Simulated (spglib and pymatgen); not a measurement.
```cif
data_Cr2O12Te2Y2
_chemical_formula_sum 'Y2 Cr2 Te2 O12'
_space_group_name_H-M_alt 'P-31c'
_space_group_IT_number 163
_space_group_name_Hall '-P 3 2c'
_cell_length_a 5.19144
_cell_length_b 5.19144
_cell_length_c 9.83498
_cell_angle_alpha 90.000
_cell_angle_beta 90.000
_cell_angle_gamma 120.000
loop_
_atom_site_label
_atom_site_type_symbol
_atom_site_symmetry_multiplicity
_atom_site_Wyckoff_symbol
_atom_site_fract_x
_atom_site_fract_y
_atom_site_fract_z
_atom_site_occupancy
Y1 Y 2 b 0.00000 0.00000 0.00000 1
Cr1 Cr 2 c 0.33333 0.66667 0.25000 1
Te1 Te 2 d 0.66667 0.33333 0.25000 1
O1 O 12 i 0.36534 0.00993 0.36031 1
```

Question: Do the factor-group analysis of the Γ-point phonons.

Answer: Point group -3m, 18 atoms in the primitive cell, 54 modes. Γ = 3A1g + 5A2g + 8Eg + 4A1u + 6A2u + 10Eu. Acoustic: A2u + Eu. IR active: 5A2u + 9Eu. Raman active: 3A1g + 8Eg. Silent: 5A2g + 4A1u. (Labels as in phonopy's character tables, standard setting.)

The structure is the DFT-relaxed one (GGA, GGA+U or r2SCAN) of Materials Project entry mp-1105234. Worked out with spglib and pymatgen to 0.01 Å.
